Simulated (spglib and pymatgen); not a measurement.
# Sr$_{8}$Co$_{8}$O$_{23}$ in I4/mmm

```cif
data_Co16O46Sr16
_chemical_formula_sum 'Sr16 Co16 O46'
_space_group_name_H-M_alt 'I4/mmm'
_space_group_IT_number 139
_space_group_name_Hall '-I 4 2'
_cell_length_a 10.99866
_cell_length_b 10.99866
_cell_length_c 7.74607
_cell_angle_alpha 90.000
_cell_angle_beta 90.000
_cell_angle_gamma 90.000
loop_
_atom_site_label
_atom_site_type_symbol
_atom_site_symmetry_multiplicity
_atom_site_Wyckoff_symbol
_atom_site_fract_x
_atom_site_fract_y
_atom_site_fract_z
_atom_site_occupancy
Sr1 Sr 8 i 0.00000 0.25880 0.00000 1
Sr2 Sr 8 j 0.00000 0.24500 0.50000 1
Co1 Co 8 f 0.25000 0.25000 0.25000 1
Co2 Co 4 d 0.00000 0.50000 0.25000 1
Co3 Co 4 e 0.00000 0.00000 0.24060 1
O1 O 16 k 0.13020 0.36980 0.25000 1
O2 O 16 m 0.11660 0.11660 0.21800 1
O3 O 8 h 0.26630 0.26630 0.00000 1
O4 O 4 c 0.00000 0.50000 0.00000 1
O5 O 2 b 0.00000 0.00000 0.50000 1
```

Question: Do the factor-group analysis of the Γ-point phonons.

Answer: Point group 4/mmm, 39 atoms in the primitive cell, 117 modes. Γ = 7A1g + 6A2g + 7B1g + 6B2g + 11Eg + 3A1u + 13A2u + 7B1u + 6B2u + 20Eu. Acoustic: A2u + Eu. IR active: 12A2u + 19Eu. Raman active: 7A1g + 7B1g + 6B2g + 11Eg. Silent: 6A2g + 3A1u + 7B1u + 6B2u. (Labels as in phonopy's character tables, standard setting.)

The structure is the DFT-relaxed one (GGA, GGA+U or r2SCAN) of Materials Project entry mp-565434. Analysis: spglib and pymatgen, 0.01 Å.
